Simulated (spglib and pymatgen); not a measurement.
This cell was written in a non-standard basis with a shifted origin.

```yaml
crystal:
  lattice:
    - [7.01561, 4.38833, 0.00000]
    - [0.00000, 4.38833, 7.18198]
    - [0.00000, 0.00000, 7.18198]
  atoms:
    - { symbol: Ga, position: [0.37361, 0.18162, 0.99470] }
    - { symbol: Ga, position: [0.87361, 0.68162, 0.82642] }
    - { symbol: Ga, position: [0.02495, 0.03028, 0.97776] }
    - { symbol: Ga, position: [0.52495, 0.53028, 0.14604] }
    - { symbol: Ni, position: [0.39704, 0.65819, 0.34383] }
    - { symbol: Ni, position: [0.00152, 0.55371, 0.62863] }
    - { symbol: Ni, position: [0.89704, 0.15819, 0.52415] }
    - { symbol: Ni, position: [0.50152, 0.05371, 0.44831] }
    - { symbol: Sm, position: [0.17270, 0.88253, 0.51656] }
    - { symbol: Sm, position: [0.67270, 0.38253, 0.90274] }
    - { symbol: Sm, position: [0.22586, 0.32937, 0.45590] }
    - { symbol: Sm, position: [0.72586, 0.82937, 0.06972] }
```

**Question.** Find the space group, the conventional cell and the occupied Wyckoff positions.

**Answer.** Orthorhombic, point group mmm, Pearson symbol oP12; the primitive cell holds 12 atoms. Sites, in one of the equivalent choices of origin:

Space group Pnma (No. 62); a = 7.0156 Å, b = 4.3883 Å, c = 7.1820 Å, α = 90.00°, β = 90.00°, γ = 90.00°

```csv
atom,site,symmetry,x,y,z
Sm,4c,.m.,0.0266,0.2500,0.1931
Ga,4c,.m.,0.1743,0.2500,0.5841
Ni,4c,.m.,0.1978,0.7500,0.4098
```

Coordinates from mp-1103079 of the Materials Project (computed, not measured). Analysis: spglib and pymatgen, 0.01 Å.
